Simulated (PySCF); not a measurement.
Gas-phase reaction: 2 WOF4 + O2 → 2 WO2F2 + 2 F2

Computed with PySCF (xtb for GFN2) and rigid-rotor harmonic-oscillator thermochemistry at 1 bar. † marks an energy on the PBE0/def2-TZVP geometry and frequencies; other levels use their own. MP2 freezes the core. Open shells (unrestricted): O2 (multiplicity 3); the rest are closed-shell singlets. GFN2 has no spin-polarisation term. W: scalar-relativistic def2 core potential, no spin-orbit coupling. WO2F2: computed as isolated molecules; such fragments, hydroxides, amides, oligomers or adducts are transient or little studied in the gas. MP2 isn't extrapolated to the basis-set limit; its ΔH°(298 K) is 836.6 kJ in def2-SVP and 807.1 kJ in def2-TZVPP. The harmonic model lacks anharmonicity and excited electronic states, which grow with temperature; levels with a mode under 35 cm⁻¹ are left out. Soft modes under 120 cm⁻¹ make the harmonic entropy rough for WOF4. Warning, point group unlike the PBE0 one: WO2F2 (GFN2-xTB).

ΔH° and ΔS° at 298 K: BLYP/def2-TZVP† 804 kJ, 159 J/K; GFN2-xTB 1057 kJ, 169 J/K; MP2/def2-SVP† 837 kJ, 159 J/K; PBE0/def2-QZVP† 877 kJ, 159 J/K.

Task: With the heat capacities included, give log10 K (1 bar) at 1200, 1400, 1800, 2000, 2500 K from BLYP/def2-TZVP†, GFN2-xTB, MP2/def2-SVP†, PBE0/def2-QZVP†.

Result: 
```json
[
 {"T (K)": "1200", "BLYP/def2-TZVP†": "-27.1", "GFN2-xTB": "-37.6", "MP2/def2-SVP†": "-28.5", "PBE0/def2-QZVP†": "-30.3"},
 {"T (K)": "1400", "BLYP/def2-TZVP†": "-22.2", "GFN2-xTB": "-31.0", "MP2/def2-SVP†": "-23.4", "PBE0/def2-QZVP†": "-24.9"},
 {"T (K)": "1800", "BLYP/def2-TZVP†": "-15.6", "GFN2-xTB": "-22.4", "MP2/def2-SVP†": "-16.6", "PBE0/def2-QZVP†": "-17.7"},
 {"T (K)": "2000", "BLYP/def2-TZVP†": "-13.3", "GFN2-xTB": "-19.4", "MP2/def2-SVP†": "-14.2", "PBE0/def2-QZVP†": "-15.2"},
 {"T (K)": "2500", "BLYP/def2-TZVP†": "-9.3", "GFN2-xTB": "-14.0", "MP2/def2-SVP†": "-9.9", "PBE0/def2-QZVP†": "-10.8"}
]
```
